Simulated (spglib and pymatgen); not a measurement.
Space group P2₁/c (No. 14); a = 13.6958 Å, b = 7.6878 Å, c = 23.6276 Å, α = 90.00°, β = 124.47°, γ = 90.00°

```
atom  site  symmetry       x       y       z
----  ----  --------  ------  ------  ------
Rb      4e         1  0.3048  0.0226  0.2753
Rb      4e         1  0.3799  0.9855  0.0639
Rb      4e         1  0.0473  0.9780  0.3967
Sb      4e         1  0.1745  0.4950  0.3417
Sb      4e         1  0.3200  0.4974  0.1561
Br      4e         1  0.2410  0.5803  0.2457
Br      4e         1  0.4053  0.4435  0.0796
Br      4e         1  0.0945  0.4339  0.4198
Br      4e         1  0.1473  0.6989  0.0597
Br      4e         1  0.3671  0.2964  0.4196
Br      4e         1  0.1860  0.2108  0.1099
Br      4e         1  0.7075  0.2799  0.0865
Br      4e         1  0.5210  0.3070  0.2788
Br      4e         1  0.0509  0.1861  0.2542
```

Q: Compute the powder pattern for Cu Kα radiation (λ = 1.54184 Å).

A: Simulated powder pattern, Cu Kα, λ = 1.54184 Å (kinematic, ideal powder, no thermal factors, no anomalous dispersion; the 30 strongest lines at most, above 1 %, up to 2θ = 90°):

| 2θ (°) | d (Å) | I/Imax (%) | hkl |
|---|---|---|---|
| 12.93 | 6.847 | 9.8 | (-2 0 2) |
| 13.21 | 6.704 | 19 | (-1 1 1) |
| 15.70 | 5.645 | 11 | (200) |
| 15.95 | 5.558 | 12 | (-2 0 4) |
| 15.99 | 5.543 | 24 | (111) |
| 16.11 | 5.501 | 17 | (-1 1 3) |
| 22.66 | 3.925 | 27 | (-3 1 3)+(-1 1 5) |
| 25.10 | 3.548 | 12 | (212) |
| 25.71 | 3.465 | 14 | (121) |
| 26.37 | 3.380 | 11 | (114)+(310) |
| 26.71 | 3.338 | 24 | (-3 1 6) |
| 26.96 | 3.308 | 27 | (-2 2 1)+(023) |
| 27.47 | 3.247 | 60 | (006)+(-4 0 2) |
| 28.23 | 3.162 | 51 | (-2 2 4) |
| 28.99 | 3.081 | 12 | (-2 1 7)+(-4 1 5) |
| 29.87 | 2.991 | 21 | (-4 1 2)+(016) |
| 30.40 | 2.940 | 19 | (-1 2 5)+(-3 2 3) |
| 32.21 | 2.779 | 70 | (-4 0 8) |
| 32.30 | 2.772 | 100 | (222) |
| 32.95 | 2.718 | 13 | (-5 0 4)+(-1 0 8) |
| 33.32 | 2.689 | 11 | (124)+(320) |
| 35.64 | 2.519 | 20 | (313) |
| 36.57 | 2.457 | 13 | (411)+(215) |
| 39.48 | 2.282 | 14 | (-6 0 6)+(-2 0 10) |
| 40.04 | 2.252 | 9.9 | (-4 2 8) |
| 40.36 | 2.235 | 31 | (-3 3 3)+(-1 3 5) |
| 46.26 | 1.962 | 54 | (-6 2 6)+(-2 2 10) |
| 48.31 | 1.884 | 13 | (-3 1 12)+(-7 1 8) |
| 48.79 | 1.867 | 13 | (-7 1 5)+(-1 1 11) |
| 73.05 | 1.295 | 12 | (-5 5 1)+(157) |

Structure: Materials Project mp-1194576, relaxed with DFT. Worked out with spglib and pymatgen to 0.01 Å.
